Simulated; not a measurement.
# P on Zr(0001): change of the work function, part 3 of 4

Wanted: Δφ(θ) for P/Zr(0001), starting from the fcc site.

Plane-wave DFT, PBE, built-in PAW.

So far, work function, upper face (eV): step 2 (the clean slab) 4.17; step 3 (37 atoms, coverage 0.111 ML, cell 3x3) 4.42.

### Step 4. Adsorbate added, k-mesh 6×6×1, coverage 0.25 ML

System of this step: P/Zr(0001). The cell holds 17 atoms: 16 Zr and 1 P. Cell: a = 6.460 Å, b = 6.460 Å, c = 27.912 Å, α = 90.0°, β = 90.0°, γ = 60.0°. Vacuum lies along c.

Another coverage, to see how the dipoles act on each other as their distance changes.

Input file input.yaml:

```yaml
crystal:
  lattice:
    - [6.46, 0.0, 0.0]
    - [3.23, 5.5945241084, 0.0]
    - [0.0, 0.0, 27.9115107445]
  atoms:
    - { symbol: Zr, position: [0.3333333333, 0.3333333333, 0.3224476125] }
    - { symbol: Zr, position: [0.0, 0.0, 0.4146208747] }
    - { symbol: Zr, position: [0.3333333333, 0.3333333333, 0.5103614465] }
    - { symbol: Zr, position: [0.0, 0.0, 0.5977682269] }
    - { symbol: Zr, position: [0.3333333333, 0.8333333333, 0.3224476125] }
    - { symbol: Zr, position: [0.0, 0.5, 0.4146208747] }
    - { symbol: Zr, position: [0.3333333333, 0.8333333333, 0.5103614465] }
    - { symbol: Zr, position: [0.0, 0.5, 0.5977682269] }
    - { symbol: Zr, position: [0.8333333333, 0.3333333333, 0.3224476125] }
    - { symbol: Zr, position: [0.5, 0.0, 0.4146208747] }
    - { symbol: Zr, position: [0.8333333333, 0.3333333333, 0.5103614465] }
    - { symbol: Zr, position: [0.5, 0.0, 0.5977682269] }
    - { symbol: Zr, position: [0.8333333333, 0.8333333333, 0.3224476125] }
    - { symbol: Zr, position: [0.5, 0.5, 0.4146208747] }
    - { symbol: Zr, position: [0.8333333333, 0.8333333333, 0.5103614465] }
    - { symbol: Zr, position: [0.5, 0.5, 0.5977682269] }
    - { symbol: P, position: [0.1666666667, 0.1666666667, 0.6775523875] }
kpoints:
  mp_grid: { grid: [6, 6, 1] }
hamiltonian:
  xc: pbe
scf:
  occupations: { method: fermi_dirac, width: 0.1 }
  convergence: { dr2_threshold: 1.0e-08 }
efield:
  axis: 3
  dipole_correction: true
  ramp_position: 0.97
  ramp_width: 0.06
relax:
  f_tol: 0.02
  max_steps: 60
  constraints: [{ sites: [0, 1, 4, 5, 8, 9, 12, 13] }]
output:
  dos: { projected: true, e_range: [-8, 4] }
  write_potential: true
  write_density: true
  volumetric_format: npy
  elf: true
```

Launch:

```sh
dft run input.yaml --threads 4 --pin off --max-ram 16384MiB --backend cpu --events-out ev --progress --plain --runs-dir out
```

Numbers of over 12 decimals in the logs are rounded to 6 here.

What it wrote:

```text
[...]
Crystal: 17 atoms, lattice volume = 1008.739 Å³
Basis set: ecut = 420 eV, 19713 PW (Γ), exchange–correlation on 90×90×384 points (8 copies of the dense FFT grid, shifted against one another)
Bands: 119, of which v1, the nominal top of the filled ones, is band 99 counted from 1 (98 counted from 0)
Symmetry: 6 space group operations
[...]
k-points: 7 of 36 (time reversal used)
[...]
SCF iter   1: F=—  HF=-67691.171748 eV  |F-HF|=—  |Δ(HF+E_count)|=         —  Δρ=5.50e-3  dr2=5.54e0  ethr=1.77e-3  p=-0.270 e·Å  D=-4.84e-2 V/Å  ΔV_dip=1.35 eV  dr2_dipole=1.40e0  V_vac-E_F(+/−)=5.42/4.07 eV  ⟨swp⟩=9.7  Hψ=3999  notcnv=0
[...]
SCF iter  10: F=-67691.045078 eV  HF=-67691.045078 eV  |F-HF|=1.03e-9  |Δ(HF+E_count)|=   6.32e-9  Δρ=2.06e-7  dr2=1.04e-9  ethr=5.08e-12  p=-0.224 e·Å  D=-4.03e-2 V/Å  ΔV_dip=1.12 eV  dr2_dipole=3.91e-11  V_vac-E_F(+/−)=5.29/4.17 eV  ⟨swp⟩=9.7  Hψ=5834  notcnv=0
SCF 1 converged in 10 iterations: F = -67691.045078 eV  dr2 = 1.04e-9
[...]
relax step   1: F+E_penalty+E_count = -67691.04507755 eV  Δ(F+E_penalty+E_count) = +0.000e0 eV  max|allowed force component| = 2.914e0 eV/Å  Δτ_max = 0.0000 Å  (10 SCF iters, accepted)
[...]
SCF iter   9: F=-67691.703142 eV  HF=-67691.703142 eV  |F-HF|=1.23e-8  |Δ(HF+E_count)|=   3.32e-8  Δρ=6.73e-7  dr2=9.18e-9  ethr=5.08e-12  p=-0.178 e·Å  D=-3.19e-2 V/Å  ΔV_dip=0.89 eV  dr2_dipole=8.43e-12  V_vac-E_F(+/−)=5.06/4.17 eV  ⟨swp⟩=10.7  Hψ=6681  notcnv=0
SCF 2 converged in 9 iterations: F = -67691.703142 eV  dr2 = 9.18e-9
relax step   2: F+E_penalty+E_count = -67691.70314183 eV  Δ(F+E_penalty+E_count) = -6.581e-1 eV  max|allowed force component| = 1.692e0 eV/Å  Δτ_max = 0.1949 Å  (9 SCF iters, accepted)
SCF iter   1: F=—  HF=-67691.961840 eV  |F-HF|=—  |Δ(HF+E_count)|=         —  Δρ=2.98e-3  dr2=1.01e0  ethr=2.14e-3  p=-0.178 e·Å  D=-3.19e-2 V/Å  ΔV_dip=0.89 eV  dr2_dipole=2.21e-1  V_vac-E_F(+/−)=5.07/4.18 eV  ⟨swp⟩=3.9  Hψ=1571  notcnv=0
[...]
SCF iter  10: F=-67691.906365 eV  HF=-67691.906365 eV  |F-HF|=8.00e-10  |Δ(HF+E_count)|=   4.86e-9  Δρ=2.28e-7  dr2=1.15e-9  ethr=5.08e-12  p=-0.136 e·Å  D=-2.44e-2 V/Å  ΔV_dip=0.68 eV  dr2_dipole=2.35e-10  V_vac-E_F(+/−)=4.85/4.17 eV  ⟨swp⟩=9.7  Hψ=5806  notcnv=0
SCF 3 converged in 10 iterations: F = -67691.906365 eV  dr2 = 1.15e-9
[...]
relax step   3: F+E_penalty+E_count = -67691.90636523 eV  Δ(F+E_penalty+E_count) = -2.032e-1 eV  max|allowed force component| = 2.450e-1 eV/Å  Δτ_max = 0.1948 Å  (10 SCF iters, accepted)
[...]
relax step   4: F+E_penalty+E_count = -67691.90246295 eV  Δ(F+E_penalty+E_count) = +3.902e-3 eV  max|allowed force component| = 5.523e-1 eV/Å  Δτ_max = 0.1333 Å  (9 SCF iters, rejected (line search))
[...]
relax step   5: F+E_penalty+E_count = -67691.93299684 eV  Δ(F+E_penalty+E_count) = -2.663e-2 eV  max|allowed force component| = 5.920e-2 eV/Å  Δτ_max = 0.0648 Å  (9 SCF iters, accepted)
SCF iter   1: F=—  HF=-67691.938266 eV  |F-HF|=—  |Δ(HF+E_count)|=         —  Δρ=9.06e-4  dr2=4.32e-2  ethr=8.89e-4  p=-0.133 e·Å  D=-2.39e-2 V/Å  ΔV_dip=0.67 eV  dr2_dipole=1.13e-4  V_vac-E_F(+/−)=4.85/4.18 eV  ⟨swp⟩=2.1  Hψ=1245  notcnv=0
[...]
SCF iter   8: F=-67691.936787 eV  HF=-67691.936787 eV  |F-HF|=9.43e-9  |Δ(HF+E_count)|=   2.38e-8  Δρ=4.85e-7  dr2=3.36e-9  ethr=5.08e-12  p=-0.128 e·Å  D=-2.30e-2 V/Å  ΔV_dip=0.64 eV  dr2_dipole=5.06e-11  V_vac-E_F(+/−)=4.82/4.18 eV  ⟨swp⟩=10.6  Hψ=6201  notcnv=0
SCF 6 converged in 8 iterations: F = -67691.936787 eV  dr2 = 3.36e-9
relax step   6: F+E_penalty+E_count = -67691.93678700 eV  Δ(F+E_penalty+E_count) = -3.790e-3 eV  max|allowed force component| = 4.267e-3 eV/Å  Δτ_max = 0.0345 Å  (8 SCF iters, accepted)
[...]
the search or the solves at the SCF's close seem to have found levels that the self-consistency loop had missed (the run counts 1). By its estimate they hold 9.82e-8 electrons. The energies and the density leave them out; if the run goes on with those levels, later outputs use occupations computed again with them
SCF converged after 8 iterations
Free energy (F): -67691.936787 eV
[...]
Internal energy: -67691.103444 eV  (E = F + TS)
E sigma→0 (E₀):  -67691.520116 eV
Entropy (-TS):   -0.833343 eV (-49.020 meV/atom)
Fermi energy:    2.612539 eV
Dipole field:    D = -0.023005 V/Å  (p = -0.128242 e·Å, saw-weighted, corrected)
Work function:   Φ+ = 4.8204 eV   Φ− = 4.1783 eV
[...]
--- Forces (eV/Å), atoms counted from 1 ---
  atom   1  Zr    -0.00980973    -0.00566365     0.44991163
  atom   2  Zr     0.02924819     0.01688645    -0.47843642
  atom   3  Zr     0.00171081     0.00098774    -0.00263143
  atom   4  Zr    -0.00190432    -0.00109946    -0.00051336
  atom   5  Zr     0.00000000     0.01132730     0.44991163
  atom   6  Zr    -0.00000000    -0.03377290    -0.47843642
  atom   7  Zr    -0.00000000    -0.00197547    -0.00263143
  atom   8  Zr     0.00000000     0.00219892    -0.00051336
  atom   9  Zr     0.00980973    -0.00566365     0.44991163
  atom  10  Zr    -0.02924819     0.01688645    -0.47843642
  atom  11  Zr    -0.00171081     0.00098774    -0.00263143
  atom  12  Zr     0.00190432    -0.00109946    -0.00051336
  atom  13  Zr     0.00000000    -0.00000000     0.45047653
  atom  14  Zr    -0.00000000     0.00000000    -0.35169276
  atom  15  Zr     0.00000000    -0.00000000    -0.00426654
  atom  16  Zr     0.00000000    -0.00000000    -0.00210208
  atom  17  P     -0.00000000    -0.00000000     0.00261524
  max |Σ_I F_I| component: 2.17e-5 eV/Å
--- Band table (eV; the first three rows and the last of 7) ---
  k-point 0: bands = [... 95 lower, 2.7577, 2.9745, 3.0649, 3.2061, 3.3029, 3.3029, 3.4700, 3.4700, ... 16 higher]
  k-point 1: bands = [... 95 lower, 2.7659, 2.8466, 2.9008, 3.0107, 3.0808, 3.1063, 3.2020, 3.2782, ... 16 higher]
  k-point 2: bands = [... 95 lower, 2.5738, 2.5770, 2.6111, 2.7055, 2.7477, 2.7620, 2.8043, 2.9268, ... 16 higher]
  k-point 6: bands = [... 95 lower, 2.1006, 2.1530, 2.1848, 2.2221, 2.2261, 2.3861, 2.5797, 2.6622, ... 16 higher]
--- Relaxed structure (6 steps of the walk, 5 accepted, 0 SCFs on fresh bases) ---
  F+E_penalty+E_count = -67691.93678700 eV   max|allowed force component| = 4.267e-3 eV/Å
  atoms:
    - { symbol: Zr, position: [0.333333, 0.333333, 0.3224476125] }
    - { symbol: Zr, position: [2.66671216701714e-17, 2.66671216701714e-17, 0.4146208747] }
    - { symbol: Zr, position: [0.335312, 0.335312, 0.510578] }
    - { symbol: Zr, position: [-0.00320304, -0.00320304, 0.598868] }
    - { symbol: Zr, position: [0.333333, 0.833333, 0.3224476125] }
    - { symbol: Zr, position: [0.0, 0.5, 0.4146208747] }
    - { symbol: Zr, position: [0.335312, 0.829376, 0.510578] }
    - { symbol: Zr, position: [-0.00320304, 0.506406, 0.598868] }
    - { symbol: Zr, position: [0.833333, 0.333333, 0.3224476125] }
    - { symbol: Zr, position: [0.5, 2.66671216701714e-17, 0.4146208747] }
    - { symbol: Zr, position: [0.829376, 0.335312, 0.510578] }
    - { symbol: Zr, position: [0.506406, -0.00320304, 0.598868] }
    - { symbol: Zr, position: [0.833333, 0.833333, 0.3224476125] }
    - { symbol: Zr, position: [0.500000, 0.5, 0.4146208747] }
    - { symbol: Zr, position: [0.833333, 0.833333, 0.507272] }
    - { symbol: Zr, position: [0.500000, 0.5, 0.601391] }
    - { symbol: P, position: [0.166667, 0.166667, 0.660033] }
```

It took 2 min on 4 threads of Arm Neoverse V2, shared host; peak memory 2.9 GiB.

Relaxation path:

| step | energy less that of the first step (eV) | largest force component (eV/Å) |
| --- | --- | --- |
| 1 | 0.0000 | 2.9140 |
| 2 | -0.6581 | 1.6925 |
| 3 | -0.8613 | 0.2450 |
| 4 | -0.8574 | 0.5523 |
| 5 | -0.8879 | 0.0592 |
| 6 | -0.8917 | 0.0043 |

Relaxation step 4 was tried and not accepted.

The run keeps the 6 symmetry operations that it works with, so distortions that break them were not tested.

The atoms that moved most (Å):

| atom | dx | dy | dz | length |
| --- | --- | --- | --- | --- |
| P17 | 0.000 | 0.000 | -0.489 | 0.489 |
| Zr16 | 0.000 | 0.000 | 0.101 | 0.101 |
| Zr15 | 0.000 | 0.000 | -0.086 | 0.086 |
| Zr8 | 0.000 | 0.036 | 0.031 | 0.047 |
| Zr12 | 0.031 | -0.018 | 0.031 | 0.047 |
| Zr4 | -0.031 | -0.018 | 0.031 | 0.047 |
| Zr3 | 0.019 | 0.011 | 0.006 | 0.023 |
| Zr11 | -0.019 | 0.011 | 0.006 | 0.023 |

The relaxed structure:

```cif
data_structure
_symmetry_space_group_name_H-M 'P 1'
_symmetry_Int_Tables_number 1
_cell_length_a 6.4600
_cell_length_b 6.4600
_cell_length_c 27.9115
_cell_angle_alpha 90.000
_cell_angle_beta 90.000
_cell_angle_gamma 60.000
_cell_volume 1008.74
loop_
_atom_site_label
_atom_site_type_symbol
_atom_site_fract_x
_atom_site_fract_y
_atom_site_fract_z
_atom_site_occupancy
Zr1 Zr 0.33333 0.33333 0.32245 1
Zr2 Zr 0.00000 0.00000 0.41462 1
Zr3 Zr 0.33531 0.33531 0.51058 1
Zr4 Zr 0.99680 0.99680 0.59887 1
Zr5 Zr 0.33333 0.83333 0.32245 1
Zr6 Zr 0.00000 0.50000 0.41462 1
Zr7 Zr 0.33531 0.82938 0.51058 1
Zr8 Zr 0.99680 0.50641 0.59887 1
Zr9 Zr 0.83333 0.33333 0.32245 1
Zr10 Zr 0.50000 0.00000 0.41462 1
Zr11 Zr 0.82938 0.33531 0.51058 1
Zr12 Zr 0.50641 0.99680 0.59887 1
Zr13 Zr 0.83333 0.83333 0.32245 1
Zr14 Zr 0.50000 0.50000 0.41462 1
Zr15 Zr 0.83333 0.83333 0.50727 1
Zr16 Zr 0.50000 0.50000 0.60139 1
P17 P 0.16667 0.16667 0.66003 1
```

This step gave:

```yaml
energy_at_zero_smearing: -67691.5201 eV
work_function_upper_face: 4.820 eV
work_function_lower_face: 4.178 eV
dipole_along_the_normal: -0.1282 e·Å
step_between_the_vacuum_levels: 0.6421 eV
```

The density of states has structure finer than the step of the table below, so its rows give means over 0.25 eV, whole bins alone (the curve runs from -8 to 1.05 eV). Peaks (eV: height): -1.350: 40.9, -0.780: 84.7, -0.510: 44.5, 0.060: 53.9, 0.240: 39.4, 0.930: 53.2, 0.990: 40.4.

Table of density of states by energy, zero at the Fermi level; means over each step:

energy (eV), density of states (states/eV a cell) and a bar:
```
    -5.50        0.0 
    -5.25        0.0 
    -5.00        1.0 #
    -4.75        1.2 #
    -4.50        1.3 #
    -4.25        1.8 ##
    -4.00        3.6 ###
    -3.75        2.9 ###
    -3.50        2.9 ###
    -3.25        6.1 ######
    -3.00        6.9 #######
    -2.75       16.5 ################
    -2.50       20.1 ###################
    -2.25       19.2 ##################
    -2.00       19.7 ###################
    -1.75       18.9 ##################
    -1.50       20.7 ####################
    -1.25       18.8 ##################
    -1.00       21.7 #####################
    -0.75       27.3 ##########################
    -0.50       23.7 #######################
    -0.25       20.3 ###################
     0.00       29.0 ############################
     0.25       31.4 ##############################
     0.50       26.1 #########################
     0.75       25.1 ########################
```

Projected DOS per atom over height of the atomic layer and energy from the Fermi level. Layers: Zr4 Zr4 Zr4 Zr4 P from below.

Ten even steps from '_' (0.00 states/eV) to '@' (2.26 states/eV), each cell a mean:
```
%%%%####..
@@**++**..
@@++++##..
##====++::
******++::
**++++==--
====++****
++**++--==
==++====@@
::::--==**
..........
__________
__________
__________
__________
__________
__________
__________
__________
__________
__________
__________
```
Columns: height of the atomic layer (Å) from 9 to 18.4 (not evenly spaced); rows upwards: energy from the Fermi level (eV) from -7.96 to 1.04.

Valence density in the ca plane at fractional y = 0.000, with atoms of Zr within 0.2 Å of it. It is the smooth field of the valence electrons, not physical close to the nuclei.

Values in e/Å³, 9 rows by 16 columns, each cell a mean:
```
0.2 1.8 2.4 0.2 0.2 0.2 1.4 2.9 0.3 0.0 0.0 0.0 0.0 0.0 0.0 0.0
0.2 0.3 0.3 0.2 0.4 0.2 0.2 0.4 0.1 0.0 0.0 0.0 0.0 0.0 0.0 0.0
0.2 0.2 0.2 0.2 0.5 0.3 0.2 0.2 0.1 0.0 0.0 0.0 0.0 0.0 0.0 0.0
0.2 1.3 1.9 0.2 0.2 0.2 1.0 2.3 0.2 0.0 0.0 0.0 0.0 0.0 0.0 0.0
0.2 2.4 3.1 0.3 0.2 0.2 1.8 3.4 0.4 0.0 0.0 0.0 0.0 0.0 0.0 0.0
0.2 0.8 1.1 0.2 0.2 0.2 0.5 1.2 0.3 0.2 0.0 0.0 0.0 0.0 0.0 0.0
0.2 0.2 0.2 0.2 0.5 0.3 0.2 0.2 0.4 0.3 0.0 0.0 0.0 0.0 0.0 0.0
0.2 0.5 0.7 0.2 0.3 0.2 0.3 0.7 0.3 0.2 0.0 0.0 0.0 0.0 0.0 0.0
0.2 2.2 2.9 0.3 0.2 0.2 1.6 3.2 0.4 0.1 0.0 0.0 0.0 0.0 0.0 0.0
```
Columns run along c (16.0 Å, from fractional 0.34 to 0.92 of the cell), rows up along a (6.5 Å). Atoms in or near the plane, at fractional coordinates: Zr at (0.41, 0.00), Zr at (0.60, 0.00), Zr at (0.41, 0.50), Zr at (0.60, 0.51).

Electrostatic potential energy in the ca plane at fractional y = 0.000, with atoms of Zr within 0.2 Å of it. With pseudopotentials it is smooth inside the atoms' cores, unlike the true potential.

Ten even steps from '0' (-63 eV) to '9' (7 eV), each cell a mean:
```
99851003789999998610016899999999999999999999
99875336899989999752257999999999999999999999
89988778999888899887788999999999999999999999
89999999998777889998899999999999999999999999
89999999998777889998899999999999999999999999
89988778999888899887788999999999999999999999
99875236899999999752257999999999999999999999
99851003789999998620016899999999999999999999
99850002789999998610016899999999999999999999
99863014799999998731147899999999999999999999
99987567899988899876678999999999999999999999
89998889999877889998899888999999999999999999
89999999999877789999999888999999999999999999
89998889999877889998899888999999999999999999
99987567899988899876678999999999999999999999
99863014799999998731147899999999999999999999
99850002689999998610016899999999999999999999
```
Columns run along c (16.0 Å, from fractional 0.34 to 0.92 of the cell; values clipped at the 3rd and 97th percentile), rows up along a (6.5 Å). Atoms in or near the plane, at fractional coordinates: Zr at (0.41, 0.00), Zr at (0.60, 0.00), Zr at (0.41, 0.50), Zr at (0.60, 0.51).

ELF in the ca plane at fractional y = 0.000, with atoms of Zr within 0.2 Å of it. It is the smooth field of the valence electrons, not physical close to the nuclei.

Ten even steps from '0' (0.00) to '9' (0.85), each cell a mean:
```
75268578425667762596595101110000000000000000
44237885223323342278873000000000000000000000
22322332232122123223322111000000000000000000
12443223431244213422234432100000000000000000
12443223431244213422234432100000000000000000
23322332232122223223432111000000000000000000
44237885224333442278873000000000000000000000
75268578425667762585595101110000000000000000
75278258426778872584495123432100000000000000
54248887325545663388883367764210000000000000
23224663233222233235533689986421000000000000
12332222332133223321237999997531000000000000
12453223542244213432358999998531000000000000
12332222332133223321237999997531000000000000
23224663133222233235533699986421000000000000
54248887325545663388883367764210000000000000
75278248526778872583396123432100000000000000
```
Columns run along c (16.0 Å, from fractional 0.34 to 0.92 of the cell), rows up along a (6.5 Å). Atoms in or near the plane, at fractional coordinates: Zr at (0.41, 0.00), Zr at (0.60, 0.00), Zr at (0.41, 0.50), Zr at (0.60, 0.51).

The relaxation took 6 steps and lowered the energy by 0.89 eV; the largest force on the free atoms ends at 0.0043 eV/Å.

By hand: a sheet of dipoles makes a step −p/(ε₀A) in the electron's potential. With e/ε₀ = 180.95 V·Å, p = -0.1282 e·Å and A = 36.14 Å², that is −180.95 × (-0.1282) / 36.14 = +0.642 eV, and the two vacuum levels of the run differ by +0.642 eV.

The covered face has 4.82 eV, +0.66 eV against the clean one; the bare back face has moved by -0.00 eV, a measure of how thin the slab is.

### Step 5. The covered slab, k-mesh 6×6×1, coverage 0.5 ML

System of this step: P/Zr(0001). The cell holds 18 atoms: 16 Zr and 2 P. Its edges and angles: a = 6.460 Å, b = 6.460 Å, c = 27.912 Å, α = 90.0°, β = 90.0°, γ = 60.0°. Vacuum lies along c.

Another coverage, to see how the dipoles act on each other as their distance changes.

input.yaml, as its differences from that of step 4:

```diff
@@ -23,2 +23,3 @@
     - { symbol: P, position: [0.1666666667, 0.1666666667, 0.6775523875] }
+    - { symbol: P, position: [0.6666666667, 0.1666666667, 0.6775523875] }
 kpoints:
```

What it wrote:

```text
[...]
Crystal: 18 atoms, lattice volume = 1008.739 Å³
Basis set: ecut = 420 eV, 19713 PW (Γ), exchange–correlation on 90×90×384 points (8 copies of the dense FFT grid, shifted against one another)
Bands: 122, of which v1, the nominal top of the filled ones, is band 101 counted from 1 (100 counted from 0)
Symmetry: 4 space group operations
[...]
- { symbol: Zr, position: [0.833333, 0.833333, 0.3224476125] }
    - { symbol: Zr, position: [0.500000, 0.500000, 0.4146208747] }
    - { symbol: Zr, position: [0.835065, 0.829870, 0.508121] }
    - { symbol: Zr, position: [0.495657, 0.508687, 0.602998] }
    - { symbol: P, position: [0.167297, 0.165405, 0.663279] }
    - { symbol: P, position: [0.667297, 0.165405, 0.663279] }
[key lines of the parts left out:]
SCF converged after 8 iterations
Free energy (F): -68448.355252 eV
Fermi energy:    2.644473 eV
Dipole field:    D = -0.039409 V/Å  (p = -0.219690 e·Å, saw-weighted, corrected)
Work function:   Φ+ = 5.2839 eV   Φ− = 4.1840 eV
```

It took 4.6 min on 4 threads; peak memory 3.4 GiB; 18 min of CPU time.

Relaxation path:

| step | energy less that of the first step (eV) | largest force component (eV/Å) |
| --- | --- | --- |
| 1 | 0.0000 | 2.0191 |
| 2 | -0.9521 | 0.6402 |
| 3 | -1.0582 | 0.0805 |
| 4 | -1.0603 | 0.0831 |
| 5 | -1.0623 | 0.0350 |
| 6 | -1.0631 | 0.0196 |
| 7 | -1.0637 | 0.0102 |

Forces are held to the 4 operations that the run works with; a distortion that breaks them can't arise in this run.

The atoms that moved most (Å):

| atom | dx | dy | dz | length |
| --- | --- | --- | --- | --- |
| P18 | 0.000 | -0.007 | -0.398 | 0.398 |
| P17 | 0.000 | -0.007 | -0.398 | 0.398 |
| Zr8 | 0.000 | 0.049 | 0.146 | 0.154 |
| Zr16 | 0.000 | 0.049 | 0.146 | 0.154 |
| Zr15 | 0.000 | -0.019 | -0.063 | 0.065 |
| Zr7 | 0.000 | -0.019 | -0.063 | 0.065 |
| Zr3 | 0.000 | 0.045 | -0.004 | 0.046 |
| Zr11 | 0.000 | 0.045 | -0.004 | 0.046 |

The relaxed structure:

```xyz
18
Lattice="6.4600 0.0000 0.0000 3.2300 5.5945 0.0000 0.0000 0.0000 27.9115" Properties=species:S:1:pos:R:3
Zr    3.2300    1.8648    9.0000
Zr    0.0000    0.0000   11.5727
Zr    3.2300    1.9103   14.2410
Zr    0.0000    0.0142   16.7010
Zr    4.8450    4.6621    9.0000
Zr    1.6150    2.7973   11.5727
Zr    4.8450    4.6427   14.1824
Zr    1.6150    2.8459   16.8306
Zr    6.4600    1.8648    9.0000
Zr    3.2300    0.0000   11.5727
Zr    6.4600    1.9103   14.2410
Zr    3.2300    0.0142   16.7010
Zr    8.0750    4.6621    9.0000
Zr    4.8450    2.7973   11.5727
Zr    8.0750    4.6427   14.1824
Zr    4.8450    2.8459   16.8306
P     1.6150    0.9254   18.5131
P     4.8450    0.9254   18.5131
```

[end of part 3 of 4]

[Logs are printed without paths, hosts, clocks, repeated set-up lines and the standing remarks that a program may print on its own settings, such as how far it seeks lower states.]

[Hosts, paths, dates, database ids (printed as entryN), source tags and the programs' standing remarks are cut or masked in the printed files.]

[Maps of the electrostatic potential energy from the program leave out the sawtooth potential of an applied field or a dipole correction, so their vacuum need not be flat; planar profiles and work functions include it.]
